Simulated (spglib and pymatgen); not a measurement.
# Bi$_{4}$PbS$_{7}$ in Cm

Space group Cm (No. 8); a = 13.409 Å, b = 4.019 Å, c = 12.220 Å, α = γ = 90.00°, β = 105.34°

| atom | site | symmetry | x | y | z |
|---|---|---|---|---|---|
| Bi | 2a | m | 0.1287 | 0.0000 | 0.9305 |
| Bi | 2a | m | 0.3866 | 0.5000 | 0.0670 |
| Bi | 2a | m | 0.4967 | 0.5000 | 0.5065 |
| Bi | 2a | m | 0.3061 | 0.0000 | 0.6577 |
| Pb | 2a | m | 0.1573 | 0.5000 | 0.2921 |
| S | 2a | m | 0.2378 | 0.5000 | 0.8557 |
| S | 2a | m | 0.2723 | 0.0000 | 0.1323 |
| S | 2a | m | 0.4503 | 0.5000 | 0.7192 |
| S | 2a | m | 0.0131 | 0.0000 | 0.2877 |
| S | 2a | m | 0.1554 | 0.5000 | 0.5390 |
| S | 2a | m | 0.3468 | 0.0000 | 0.4563 |
| S | 2a | m | 0.0290 | 0.5000 | 0.0319 |

Q: Expand the sites to the full conventional cell.

A: 24 atoms, in fractional coordinates:

```tsv
atom	x	y	z
Bi	0.1287	0.0000	0.9305
Bi	0.6287	0.5000	0.9305
Bi	0.3866	0.5000	0.0670
Bi	0.8866	0.0000	0.0670
Bi	0.4967	0.5000	0.5065
Bi	0.9967	0.0000	0.5065
Bi	0.3061	0.0000	0.6577
Bi	0.8061	0.5000	0.6577
Pb	0.1573	0.5000	0.2921
Pb	0.6573	0.0000	0.2921
S	0.2378	0.5000	0.8557
S	0.7378	0.0000	0.8557
S	0.2723	0.0000	0.1323
S	0.7723	0.5000	0.1323
S	0.4503	0.5000	0.7192
S	0.9503	0.0000	0.7192
S	0.0131	0.0000	0.2877
S	0.5131	0.5000	0.2877
S	0.1554	0.5000	0.5390
S	0.6554	0.0000	0.5390
S	0.3468	0.0000	0.4563
S	0.8468	0.5000	0.4563
S	0.0290	0.5000	0.0319
S	0.5290	0.0000	0.0319
```

Structure: Materials Project mp-1227567, relaxed with DFT. Analysis: spglib and pymatgen, 0.01 Å.
